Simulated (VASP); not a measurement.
# ZnH: structure and properties in VASP, part 3 of 6

Aim: relax ZnH, then compute properties on the relaxed cell. The cell is generated by rule, not measured, and may not be a known phase.

VASP 6.6.1; vdW-DF; plane waves and PAW (Zn, H); invented cell.

So far, gap on the k-mesh (eV): step 4 (second relaxation) 0.930. The relaxed cell has a = 5.076, c = 5.434 Å (conventional setting).

## 5. Single point with fields (vdW-DF)

A single point on the relaxed cell gives a clean self-consistent state, with density, ELF and potential written out.

Input file INCAR:

```
SYSTEM = ZnH
PREC = Accurate
ENCUT = 400
EDIFF = 1E-06
NELM = 100
ISMEAR = 0
SIGMA = 0.05
LREAL = .FALSE.
ALGO = Normal
GGA = RE
AGGAC = 0
LUSE_VDW = .TRUE.
LASPH = .TRUE.
NBANDS = 19
LORBIT = 11
LWAVE = .FALSE.
LCHARG = .TRUE.
ISIF = 2
LELF = .TRUE.
LVHAR = .TRUE.
```

Input file POSCAR:

```
ZnH
1.0
    5.0755590450     -0.0000000026      0.0000000000
   -2.5377795314      4.3955630650      0.0000000000
    0.0000000000      0.0000000000      5.4342897455
Zn H
2 2
Direct
    0.0000000000      0.0000000000      0.2829697608
    0.3333333300      0.6666666700      0.4003571011
    0.3333333300      0.6666666700      0.6834503945
    0.3333333300      0.6666666700      0.1153135736
```

Input file KPOINTS:

```
Automatic mesh
0
Gamma
5 5 4
0 0 0
```

PAW data sets: Zn and H (PBE family, release 64).

Launch:

```bash
> mpirun -np 2 vasp_std
```

Output:

```text
[banner, memory and clock lines left out]
running    2 mpi-ranks, on    1 nodes
 distrk:  each k-point on    2 cores,    1 groups
 distr:  one band on    1 cores,    2 groups

 POSCAR found type information on POSCAR ZnH
 POSCAR found :  2 types and       4 ions
 [... a notice as in an earlier step ...]

 [... a notice as in an earlier step ...]

 LDA part: xc-table for (Slater+PW92), standard interpolation
|                                                                             |
|           W    W    AA    RRRRR   N    N  II  N    N   GGGG   !!!           |
|           W    W   A  A   R    R  NN   N  II  NN   N  G    G  !!!           |
|           W    W  A    A  R    R  N N  N  II  N N  N  G       !!!           |
|           W WW W  AAAAAA  RRRRR   N  N N  II  N  N N  G  GGG   !            |
|           WW  WW  A    A  R   R   N   NN  II  N   NN  G    G                |
|           W    W  A    A  R    R  N    N  II  N    N   GGGG   !!!           |
|                                                                             |
|     The number of bands has been changed from the values supplied in        |
|     The orbitals not found in the WAVECAR file will be initialized with     |
|     random numbers, which is usually adequate. For correlated               |
|     calculations, however, you should redo the groundstate calculation.     |
|     I found NBANDS = 19. Now, NBANDS = 20.                                  |
|                                                                             |

 POSCAR, INCAR and KPOINTS ok, starting setup
 FFT: planning ... GRIDC
 FFT: planning ... GRID_SOFT
 FFT: planning ... GRID
 WAVECAR not read
 entering main loop
       N       E                     dE             d eps       ncg     rms          rms(c)
DAV:   1     0.110778522636E+03    0.11078E+03   -0.10272E+04   680   0.106E+03
DAV:   2     0.544232889465E+01   -0.10534E+03   -0.10314E+03   708   0.242E+02
DAV:   3    -0.156772267263E+01   -0.70101E+01   -0.69957E+01   788   0.720E+01
DAV:   4    -0.162862412262E+01   -0.60901E-01   -0.60894E-01   736   0.718E+00
DAV:   5    -0.162891984538E+01   -0.29572E-03   -0.29572E-03   764   0.388E-01    0.648E+00
DAV:   6    -0.579023207384E+00    0.10499E+01   -0.11721E+00  1000   0.183E+01    0.312E+00
DAV:   7    -0.331562202718E+00    0.24746E+00   -0.11715E+00   760   0.760E+00    0.653E-01
DAV:   8    -0.345314680396E+00   -0.13752E-01   -0.13679E-01   708   0.272E+00    0.470E-01
DAV:   9    -0.347369221376E+00   -0.20545E-02   -0.44861E-03   708   0.515E-01    0.116E-01
DAV:  10    -0.347290065031E+00    0.79156E-04   -0.18115E-03   720   0.567E-01    0.296E-02
DAV:  11    -0.347309962127E+00   -0.19897E-04   -0.33209E-04   740   0.173E-01    0.170E-02
DAV:  12    -0.347310939526E+00   -0.97740E-06   -0.52699E-05   712   0.630E-02    0.395E-03
DAV:  13    -0.347310253174E+00    0.68635E-06   -0.46274E-06   660   0.186E-02
   1 F= -.34731025E+00 E0= -.34731025E+00  d E =-.517607E-14
```

Elapsed: 38 s, on 2 MPI ranks of AMD EPYC 7R43, shared host; peak memory 0.6 GiB; 74 s of CPU time.

OUTCAR, selected parts (step 5):

```text
   k-points           NKPTS =     17   k-points in BZ     NKDIM =     17   number of bands    NBANDS=     20

   ENCUT  =  400.0 eV  29.40 Ry    5.42 a.u.   8.28  8.28  8.86*2*pi/ulx,y,z

   NELECT =      26.0000    total number of electrons

 E-fermi :  -2.2603

 k-point     1 :       0.0000    0.0000    0.0000
  band No.  band energies     occupation
    ...
      9      -8.8369      2.00000
     10      -8.8369      2.00000
     11      -7.8338      2.00000
     12      -4.6635      2.00000
     13      -2.7862      2.00000
     14       0.2650      0.00000
     15       0.5074      0.00000
     16       0.5075      0.00000
     17       2.9972      0.00000
     18       3.0596      0.00000
    ...

Total vdW correction in eV:      6.2466547

  Total        0.0381658      0.0381658      0.0405154     -0.0000000      0.0000000     -0.0000000
  in kB        0.5043640      0.5043640      0.5354132     -0.0000000      0.0000000     -0.0000000
  external PRESSURE =       0.5147137 kB  Pullay stress =       0.0000000 kB

 POSITION                                       TOTAL-FORCE (eV/Angst)
 -----------------------------------------------------------------------------------
      0.00000      0.00000      1.53774         0.000000      0.000000      0.008024
     -0.00000      2.93038      2.17566        -0.000000      0.000000     -0.009052
     -0.00000      2.93038      3.71407         0.000000      0.000000      0.000269
     -0.00000      2.93038      0.62665         0.000000     -0.000000      0.000759
 -----------------------------------------------------------------------------------
    total drift:                                0.000012     -0.000007     -0.003928

  FREE ENERGIE OF THE ION-ELECTRON SYSTEM (eV)
  ---------------------------------------------------
  free  energy   TOTEN  =        -0.3473102532 eV

  energy  without entropy=       -0.3473102532  energy(sigma->0) =       -0.34731025

Total vdW correction in eV:      6.2467126

[... 2 parts as in an earlier step ...]

[... 13 further parts left out ...]
```

This step gave:

```
SCF cycles                     : 13
bands                          : 20
free energy (TOTEN)            : -0.3473 eV
Fermi energy                   : -2.260 eV
pressure                       : 0.05147 GPa
gap on the k-mesh              : 0.9302 eV
least direct gap on the k-mesh : 2.860 eV
```

Valence electrons inside each PAW sphere by angular momentum. Sphere charges, by row:

```csv
atom,s (e),p (e),d (e),tot (e)
Zn1,0.846,0.041,9.738,10.62
Zn2,0.703,0.423,9.71,10.84
H3,0.54,0.01,0,0.55
H4,0.539,0.01,0,0.549
```

Valence density in the ac plane at fractional y = 0.667, with atoms of Zn and H within 0.2 Å of it. It is the smooth field of the valence electrons, not physical close to the nuclei.

Ten steps, logarithmic in the rise over the least value, from '_' (0 e/Å³) to '@' (14 e/Å³), each cell a mean:
```
____________________________
____________________________
______........______________
____..::----::______________
____..--====::..____________
____..::----::..____________
____::==****--..____________
__..--##@@@@**::..__________
__..--##@@@@##::..__________
__..::++####==::..__________
____..------::..____________
____..--====::..____________
____..::====::..____________
______..::::..______________
```
Columns run along a (5.1 Å), rows up along c (5.4 Å). Atoms in or near the plane, at fractional coordinates: Zn at (0.33, 0.40), H at (0.33, 0.68), H at (0.33, 0.12).

Electrostatic potential energy in the ac plane at fractional y = 0.667, with atoms of Zn and H within 0.2 Å of it. With pseudopotentials it is smooth inside the atoms' cores, unlike the true potential.

Values in eV, 14 rows by 14 columns, each cell a mean:
```
  5   5   5   5   4   4   5   5   5   5   4   4   4   4
  5   5   5   5   5   5   5   5   5   5   5   4   4   5
  5   5   5   4   2   2   4   5   5   5   5   5   5   5
  5   5   4   0  -8  -8   1   4   5   5   5   4   4   5
  4   4   3  -2 -11 -11  -1   4   4   4   4   4   4   4
  4   3   2  -2  -7  -7  -1   2   3   4   4   4   4   4
  3   1  -3  -9 -10 -10  -9  -2   2   3   3   4   4   3
  2   0  -8 -10  -8  -8 -10  -6   0   2   3   3   3   3
  2  -1  -8  -9  -8  -8 -10  -7   0   2   2   2   2   2
  2   1  -5 -10 -10 -10 -10  -3   1   2   2   2   2   2
  3   2   1  -3  -8  -8  -3   1   3   3   2   2   2   2
  3   4   3  -2 -10 -10   0   3   4   3   3   3   3   3
  4   4   4  -2 -11 -10   0   4   4   4   4   3   3   4
  4   5   4   3  -1   0   3   4   5   4   4   4   4   4
```
Columns run along a (5.1 Å; values clipped at the 3rd and 97th percentile), rows up along c (5.4 Å). Atoms in or near the plane, at fractional coordinates: Zn at (0.33, 0.40), H at (0.33, 0.68), H at (0.33, 0.12).

ELF in the ac plane at fractional y = 0.667, with atoms of Zn and H within 0.2 Å of it. It is the smooth field of the valence electrons, not physical close to the nuclei.

Ten even steps from '0' (0.01 × 1e-1) to '9' (9.99 × 1e-1), each cell a mean:
```
00123320000000
00001100000000
02689985200000
16999999610000
16999999510000
13567765300000
02222222100110
11210012111221
11200012112332
11221122112332
12345543112332
02799996201331
03899998201221
01699996100110
```
Columns run along a (5.1 Å), rows up along c (5.4 Å). Atoms in or near the plane, at fractional coordinates: Zn at (0.33, 0.40), H at (0.33, 0.68), H at (0.33, 0.12).

In this run the pressure is 0.05 GPa, small enough to go on; single stress components reach 0.05 GPa.

## 6. Band structure (vdW-DF)

The mesh alone shows little of the dispersion and can miss band extrema, so KPOINTS_OPT adds a path through the symmetry points after the self-consistent cycle.

Changes to INCAR since step 5:

```diff
@@ -13,8 +13,6 @@
 LASPH = .TRUE.
-NBANDS = 19
+NBANDS = 27
 LORBIT = 11
 LWAVE = .FALSE.
-LCHARG = .TRUE.
-ISIF = 2
-LELF = .TRUE.
-LVHAR = .TRUE.
+LCHARG = .FALSE.
+KPAR = 2
```

POSCAR is that of step 5.

KPOINTS is that of step 5.

Input file KPOINTS_OPT:

```
Line mode
16
Line-mode
Reciprocal
  0.00000000   0.00000000   0.00000000 GAMMA
  0.50000000   0.00000000   0.00000000 M

  0.50000000   0.00000000   0.00000000 M
  0.33333333   0.33333333   0.00000000 K

  0.33333333   0.33333333   0.00000000 K
  0.00000000   0.00000000   0.00000000 GAMMA

  0.00000000   0.00000000   0.00000000 GAMMA
  0.00000000   0.00000000   0.50000000 A

  0.00000000   0.00000000   0.50000000 A
  0.50000000   0.00000000   0.50000000 L

  0.50000000   0.00000000   0.50000000 L
  0.33333333   0.33333333   0.50000000 H

  0.33333333   0.33333333   0.50000000 H
  0.00000000   0.00000000   0.50000000 A

  0.50000000   0.00000000   0.50000000 L
  0.50000000   0.00000000   0.00000000 M

  0.33333333   0.33333333   0.00000000 K
  0.33333333   0.33333333   0.50000000 H
```

Launch:

```bash
> mpirun -np 2 vasp_std
```

Output:

```text
[... set-up lines as in an earlier step ...]
 entering main loop
       N       E                     dE             d eps       ncg     rms          rms(c)
DAV:   1     0.131382853822E+03    0.13138E+03   -0.97788E+03   918   0.793E+02
DAV:   2     0.951375825105E+01   -0.12187E+03   -0.11644E+03   940   0.208E+02
DAV:   3    -0.148829153498E+01   -0.11002E+02   -0.10938E+02  1057   0.679E+01
DAV:   4    -0.162848607324E+01   -0.14019E+00   -0.14014E+00  1057   0.874E+00
DAV:   5    -0.162891947866E+01   -0.43341E-03   -0.43340E-03  1034   0.387E-01    0.648E+00
DAV:   6    -0.581906825761E+00    0.10470E+01   -0.82830E-01  1236   0.135E+01    0.310E+00
DAV:   7    -0.332588390350E+00    0.24932E+00   -0.90869E-01   983   0.551E+00    0.638E-01
DAV:   8    -0.345553417238E+00   -0.12965E-01   -0.13054E-01   989   0.197E+00    0.478E-01
DAV:   9    -0.347433625089E+00   -0.18802E-02   -0.36687E-03   957   0.455E-01    0.115E-01
DAV:  10    -0.347287798787E+00    0.14583E-03   -0.15455E-03  1007   0.250E-01    0.353E-02
DAV:  11    -0.347311174710E+00   -0.23376E-04   -0.43375E-04   972   0.113E-01    0.287E-02
DAV:  12    -0.347311555578E+00   -0.38087E-06   -0.45574E-05   972   0.604E-02    0.653E-03
DAV:  13    -0.347310364136E+00    0.11914E-05   -0.49014E-06   972   0.245E-02    0.262E-03
DAV:  14    -0.347309750734E+00    0.61340E-06   -0.81837E-07   848   0.669E-03
   1 F= -.34730975E+00 E0= -.34730975E+00  d E =-.111321E-10
 Start KPOINTS_OPT (optional k-point list driver)
k-point batch [1-17\144]
       N       E                     dE             ncg
DAV:   1    -0.139269989593E+04   -0.61111E+04      918
DAV:   2    -0.346947337129E+04   -0.20768E+04      964
DAV:   3    -0.366055774853E+04   -0.19108E+03     1027
DAV:   4    -0.366304014034E+04   -0.24824E+01     1070
DAV:   5    -0.366304740490E+04   -0.72646E-02     1011
DAV:   6    -0.366304745594E+04   -0.51037E-04     1035
DAV:   7    -0.366304745644E+04   -0.49746E-06      763
[...]
k-point batch [137-144\144]
       N       E                     dE             ncg
DAV:   1     0.457155820427E+04   -0.57810E+04      432
DAV:   2     0.360358614230E+04   -0.96797E+03      440
DAV:   3     0.351409596728E+04   -0.89490E+02      517
DAV:   4     0.351287780464E+04   -0.12182E+01      487
DAV:   5     0.351287388448E+04   -0.39202E-02      456
DAV:   6     0.351287385631E+04   -0.28177E-04      473
DAV:   7     0.351287385604E+04   -0.26735E-06      371
```

It took 2.2 min on 2 MPI ranks; peak memory 0.87 GiB.

Parts of OUTCAR (step 6):

```text
   k-points           NKPTS =     17   k-points in BZ     NKDIM =     17   number of bands    NBANDS=     27

   NELECT =      26.0000    total number of electrons

 E-fermi :  -2.3026

 k-point     1 :       0.0000    0.0000    0.0000
  band No.  band energies     occupation
    ...
      9      -8.8368      2.00000
     10      -8.8368      2.00000
     11      -7.8339      2.00000
     12      -4.6634      2.00000
     13      -2.7862      2.00000
     14       0.2654      0.00000
     15       0.5073      0.00000
     16       0.5073      0.00000
     17       2.9977      0.00000
     18       3.0596      0.00000
    ...

Total vdW correction in eV:      6.2466524

  Total        0.0270017      0.0270017      0.0323994     -0.0000000      0.0000000     -0.0000000
  in kB        0.3568293      0.3568293      0.4281596     -0.0000000      0.0000000     -0.0000000
  external PRESSURE =       0.3806061 kB  Pullay stress =       0.0000000 kB

 POSITION                                       TOTAL-FORCE (eV/Angst)
 -----------------------------------------------------------------------------------
      0.00000      0.00000      1.53774         0.000000      0.000000      0.008113
     -0.00000      2.93038      2.17566        -0.000000      0.000000     -0.009078
     -0.00000      2.93038      3.71407         0.000000      0.000000      0.000185
     -0.00000      2.93038      0.62665         0.000000     -0.000000      0.000781
 -----------------------------------------------------------------------------------
    total drift:                                0.000012     -0.000007     -0.003497

  FREE ENERGIE OF THE ION-ELECTRON SYSTEM (eV)
  ---------------------------------------------------
  free  energy   TOTEN  =        -0.3473097507 eV

  energy  without entropy=       -0.3473097507  energy(sigma->0) =       -0.34730975

Total vdW correction in eV:      6.2466785

[... 8 parts as in an earlier step ...]

[... 8 further parts left out ...]
```

Numbers from this step:

```
SCF cycles                        : 14
bands                             : 27
Fermi energy                      : -2.303 eV
pressure                          : 0.03806 GPa
least gap on mesh and path        : 0.6819 eV
least direct gap on mesh and path : 2.610 eV
conduction bottom at k            : 0.3333, 0.3333, 0
least direct gap at k             : 0.3333, 0.3333, 0
```

Electronic bands along the path, in eV, zero at the valence-band top; v1 is the highest filled band, c1 the lowest empty one:

| point | v4 | v3 | v2 | v1 | c1 | c2 | c3 | c4 |
| --- | --- | --- | --- | --- | --- | --- | --- | --- |
| Γ | -6.33 | -5.32 | -2.15 | -0.28 | 2.77 | 3.02 | 3.02 | 5.51 |
| 0.47 of the way | -6.33 | -5.05 | -2.09 | -1.16 | 2.41 | 2.62 | 3.28 | 4.89 |
| M | -6.32 | -4.54 | -2.31 | -1.93 | 1.93 | 2.38 | 3.55 | 4.51 |
| 0.47 of the way | -6.32 | -4.48 | -2.34 | -1.93 | 1.12 | 3.12 | 3.76 | 4.84 |
| K | -6.31 | -4.40 | -2.41 | -1.93 | 0.68 | 3.36 | 3.92 | 6.06 |
| 0.47 of the way | -6.33 | -4.87 | -2.07 | -1.56 | 1.66 | 2.89 | 3.73 | 5.08 |
| Γ | -6.33 | -5.32 | -2.15 | -0.28 | 2.77 | 3.02 | 3.02 | 5.51 |
| 0.47 of the way | -6.33 | -5.23 | -2.68 | -0.13 | 3.09 | 3.09 | 3.13 | 5.50 |
| A | -6.33 | -5.07 | -3.26 | 0.00 | 3.13 | 3.18 | 3.18 | 5.81 |
| 0.47 of the way | -6.33 | -4.78 | -3.15 | -0.97 | 2.59 | 2.74 | 3.33 | 5.74 |
| L | -6.32 | -4.23 | -3.01 | -2.11 | 2.13 | 2.37 | 3.05 | 5.65 |
| 0.47 of the way | -6.32 | -4.18 | -3.00 | -2.16 | 1.39 | 2.52 | 3.95 | 5.07 |
| H | -6.31 | -4.08 | -2.98 | -2.25 | 0.96 | 2.57 | 4.64 | 4.68 |
| 0.47 of the way | -6.33 | -4.59 | -3.09 | -1.40 | 1.90 | 2.68 | 3.89 | 5.63 |
| A | -6.33 | -5.07 | -3.26 | 0.00 | 3.13 | 3.18 | 3.18 | 5.81 |
| jump to L | -6.32 | -4.23 | -3.01 | -2.11 | 2.13 | 2.37 | 3.05 | 5.65 |
| 0.47 of the way | -6.32 | -4.40 | -2.56 | -2.17 | 2.04 | 2.55 | 3.13 | 5.02 |
| M | -6.32 | -4.54 | -2.31 | -1.93 | 1.93 | 2.38 | 3.55 | 4.51 |
| jump to K | -6.31 | -4.40 | -2.41 | -1.93 | 0.68 | 3.36 | 3.92 | 6.06 |
| 0.47 of the way | -6.31 | -4.29 | -2.39 | -2.34 | 0.80 | 3.18 | 4.01 | 5.44 |
| H | -6.31 | -4.08 | -2.98 | -2.25 | 0.96 | 2.57 | 4.64 | 4.68 |

Of the projections kept (Zn, H), the largest for each band there, as a share of the weight inside these atoms' spheres; weight between the spheres isn't counted:

| point | v4 | v3 | v2 | v1 | c1 | c2 | c3 | c4 |
| --- | --- | --- | --- | --- | --- | --- | --- | --- |
| Γ | Zn 1.00 | Zn 0.89 | H 0.58 | Zn 0.77 | Zn 0.87 | Zn 0.99 | Zn 0.99 | Zn 0.82 |
| M | Zn 1.00 | Zn 0.82 | Zn 0.95 | H 0.61 | Zn 0.99 | Zn 0.73 | Zn 0.89 | Zn 0.91 |
| K | Zn 1.00 | Zn 0.81 | Zn 1.00 | H 0.62 | Zn 0.99 | Zn 0.63 | Zn 1.00 | Zn 0.95 |
| Γ | Zn 1.00 | Zn 0.89 | H 0.58 | Zn 0.77 | Zn 0.87 | Zn 0.99 | Zn 0.99 | Zn 0.82 |
| A | Zn 1.00 | Zn 0.88 | H 0.62 | Zn 0.80 | Zn 0.68 | Zn 0.99 | Zn 0.99 | Zn 0.99 |
| L | Zn 1.00 | Zn 0.82 | H 0.64 | Zn 0.97 | Zn 0.99 | Zn 0.94 | Zn 0.77 | Zn 0.68 |

The path lowers the gap by 0.25 eV against the mesh alone, so a band edge lies off the mesh.

On this path the gap is indirect, 0.68 eV, with the valence top at A and the conduction bottom at K. The least direct gap is 2.61 eV.

(Continued in part 4 of 6.)

[Lines on the potential files, build, host, timing and source positions are cut from VASP's logs without a mark.]

[Logs are printed without paths, hosts, clocks, repeated set-up lines and the standing remarks that a program may print on its own settings, such as how far it seeks lower states.]

[Hosts, paths, dates, database ids (printed as entryN), source tags and the programs' standing remarks are cut or masked in the printed files.]

[A measured line is paired with the nearest computed mode of its activity, which favours agreement.]

[In band tables of VASP the shares of atoms and orbitals are scaled to a sum of 1 inside the atoms' spheres.]
